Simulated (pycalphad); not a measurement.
CALPHAD calculation (pycalphad, COST 507 light-alloy database (1999)), 1 atm. These are 1990s assessments: newer ones move some temperatures and phases. Phase fractions are per mole of atoms.

Problem. Give the equilibrium state of Zn-6.72Al (at.%) at 317 °C.

Solution. HCP_ZN, fraction 0.867, with 2.1 Al at.%; FCC_A1, fraction 0.133, with 36.6 Al at.%.

FCC_A1 is fcc; HCP_ZN is hcp (Zn).
